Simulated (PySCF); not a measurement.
Gas-phase reaction: SiCl + H ⇌ SiHCl

Energies from PySCF, thermal terms from the rigid-rotor harmonic-oscillator model, ideal gas at 1 bar. † marks an energy on the PBE0/def2-TZVP geometry and frequencies; other levels use their own. 6-31G* has spherical d functions here. Open shells (unrestricted): SiCl (multiplicity 2), H (multiplicity 2); the rest are closed-shell singlets. Spin-orbit splitting is ignored; it lowers the true energy and changes the entropy of SiCl. B3LYP is the form with VWN-RPA correlation. SiHCl: computed as isolated molecules; such fragments, hydroxides, amides, oligomers or adducts are transient or little studied in the gas.

PBE/def2-TZVP† gives ΔH°(298 K) = -290 kJ.

### Question
What do B3LYP/6-31G*, PBE/def2-SVP, HF/def2-TZVP† give?

### Answer
B3LYP/6-31G*: -298 kJ; PBE/def2-SVP: -289 kJ; HF/def2-TZVP†: -221 kJ. For scale, ΔH°(298 K) is -290 kJ at this level, -311 kJ at ωB97M-V/def2-TZVP†, and runs from -385 to -217 kJ over the 20 levels computed.
